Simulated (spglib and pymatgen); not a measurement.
```cif
data_Cl24Na12Tm4
_chemical_formula_sum 'Na12 Tm4 Cl24'
_space_group_name_H-M_alt 'Fm-3m'
_space_group_IT_number 225
_space_group_name_Hall '-F 4 2 3'
_cell_length_a 10.55555
_cell_length_b 10.55555
_cell_length_c 10.55555
_cell_angle_alpha 90.000
_cell_angle_beta 90.000
_cell_angle_gamma 90.000
loop_
_atom_site_label
_atom_site_type_symbol
_atom_site_symmetry_multiplicity
_atom_site_Wyckoff_symbol
_atom_site_fract_x
_atom_site_fract_y
_atom_site_fract_z
_atom_site_occupancy
Na1 Na 8 c 0.25000 0.25000 0.25000 1
Na2 Na 4 b 0.50000 0.50000 0.50000 1
Tm1 Tm 4 a 0.00000 0.00000 0.00000 1
Cl1 Cl 24 e 0.00000 0.00000 0.24460 1
```

Task: How many optical modes are there at Γ, of which symmetry, and which show in IR and Raman spectra?

Result: Point group m-3m, 10 atoms in the primitive cell, 30 modes. Γ = A1g + Eg + T1g + 2T2g + 5T1u + T2u. Acoustic: T1u. IR active: 4T1u. Raman active: A1g + Eg + 2T2g. Silent: T1g + T2u. (Labels as in phonopy's character tables, standard setting.)

The structure is the DFT-relaxed one (GGA, GGA+U or r2SCAN) of Materials Project entry mp-1111504. Analysis: spglib and pymatgen, 0.01 Å.
